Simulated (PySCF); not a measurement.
Gas-phase reaction: Ge2H6 + H2 + 2 GeF4 = 4 GeH2F2

Computed with PySCF and rigid-rotor harmonic-oscillator thermochemistry at 1 bar. † marks an energy on the PBE0/def2-TZVP geometry and frequencies. All species are closed-shell singlets. Ge: all electrons, no relativistic terms. GeH2F2: computed as isolated molecules; such fragments, hydroxides, amides, oligomers or adducts are transient or little studied in the gas. The harmonic model lacks anharmonicity and excited electronic states, which grow with temperature; levels with a mode under 35 cm⁻¹ are left out. Internal rotation in Ge2H6 is treated as a harmonic vibration of one conformer, which makes the entropy rough.

ΔH° and ΔS° at 298 K: M06-2X/def2-TZVP† -5 kJ, 73 J/K; PBE/def2-TZVP† -4 kJ, 73 J/K; PBE0/def2-SVP† -13 kJ, 73 J/K; r2SCAN/def2-TZVP† 11 kJ, 73 J/K; LDA/def2-TZVP† 7 kJ, 73 J/K; ωB97X-V/def2-TZVP† -7 kJ, 73 J/K.

Question: With the heat capacities included, give log10 K (1 bar) at 800, 1000, 1200, 1600, 2000 K from M06-2X/def2-TZVP†, PBE/def2-TZVP†, PBE0/def2-SVP†, r2SCAN/def2-TZVP†, LDA/def2-TZVP†, ωB97X-V/def2-TZVP†.

Answer: 
```json
[
 {"T (K)": "800", "M06-2X/def2-TZVP†": "3.6", "PBE/def2-TZVP†": "3.6", "PBE0/def2-SVP†": "4.1", "r2SCAN/def2-TZVP†": "2.6", "LDA/def2-TZVP†": "2.8", "ωB97X-V/def2-TZVP†": "3.8"},
 {"T (K)": "1000", "M06-2X/def2-TZVP†": "3.4", "PBE/def2-TZVP†": "3.4", "PBE0/def2-SVP†": "3.8", "r2SCAN/def2-TZVP†": "2.6", "LDA/def2-TZVP†": "2.8", "ωB97X-V/def2-TZVP†": "3.5"},
 {"T (K)": "1200", "M06-2X/def2-TZVP†": "3.2", "PBE/def2-TZVP†": "3.2", "PBE0/def2-SVP†": "3.6", "r2SCAN/def2-TZVP†": "2.6", "LDA/def2-TZVP†": "2.7", "ωB97X-V/def2-TZVP†": "3.3"},
 {"T (K)": "1600", "M06-2X/def2-TZVP†": "3.0", "PBE/def2-TZVP†": "3.0", "PBE0/def2-SVP†": "3.3", "r2SCAN/def2-TZVP†": "2.5", "LDA/def2-TZVP†": "2.6", "ωB97X-V/def2-TZVP†": "3.1"},
 {"T (K)": "2000", "M06-2X/def2-TZVP†": "2.9", "PBE/def2-TZVP†": "2.8", "PBE0/def2-SVP†": "3.1", "r2SCAN/def2-TZVP†": "2.4", "LDA/def2-TZVP†": "2.5", "ωB97X-V/def2-TZVP†": "2.9"}
]
```
